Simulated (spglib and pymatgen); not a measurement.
# Nb6Tl2VCl18: a form to analyse

The cell below is in an arbitrary setting: basis, origin, orientation and order of atoms are not standard.

```
CELL_PARAMETERS angstrom
      1.81005     8.88552    -2.03288
    -13.44629     9.25545     7.24112
     -3.82383    11.81956     5.77520
ATOMIC_POSITIONS crystal
  Cl 0.00613 0.87407 0.59091
  Cl 0.71276 0.29377 0.75151
  Cl 0.87336 0.48235 0.70969
  Cl 0.99884 0.30714 0.38961
  Cl 0.16029 0.16100 0.01705
  Cl 0.55664 0.00998 0.31422
  Cl 0.14440 0.60136 0.80117
  Cl 0.57999 0.90205 0.87029
  Cl 0.58728 0.46898 0.07159
  Cl 0.84580 0.56272 0.20874
  Cl 0.74032 0.21340 0.25246
  Cl 0.47674 0.74640 0.84138
  Cl 0.10938 0.02972 0.61982
  Cl 0.44172 0.17476 0.66003
  Cl 0.42583 0.61512 0.44415
  Cl 0.85018 0.02610 0.95735
  Cl 0.02948 0.76614 0.14698
  Cl 0.73594 0.75002 0.50385
  Nb 0.18084 0.83866 0.18836
  Nb 0.93474 0.82524 0.49728
  Nb 0.65138 0.95088 0.96392
  Nb 0.04696 0.59256 0.68056
  Nb 0.53916 0.18356 0.78064
  Nb 0.40528 0.93746 0.27284
  Tl 0.29306 0.44397 0.45265
  Tl 0.29306 0.33216 0.00855
  V  0.29306 0.88806 0.73060
```

Problem. Reduce this cell to its standard setting and name the space group.

Solution. Trigonal, point group -3, Pearson symbol hR27; the primitive cell holds 27 atoms. Sites, in one of the equivalent choices of origin:

Space group R-3, hexagonal axes (No. 148); a = b = 9.2931 Å, c = 25.5490 Å, α = β = 90.00°, γ = 120.00°

```csv
atom,site,symmetry,x,y,z
Nb,18f,1,0.2015,0.0446,0.4530
V,3a,-3.,0.0000,0.0000,0.0000
Tl,6c,3.,0.0000,0.0000,0.2780
Cl,18f,1,0.1972,0.2457,0.1676
Cl,18f,1,0.0978,0.6153,0.0559
Cl,18f,1,0.2369,0.0266,0.0575
```

The structure is the DFT-relaxed one (GGA, GGA+U or r2SCAN) of Materials Project entry mp-568478. By spglib and pymatgen, symprec 0.01 Å.
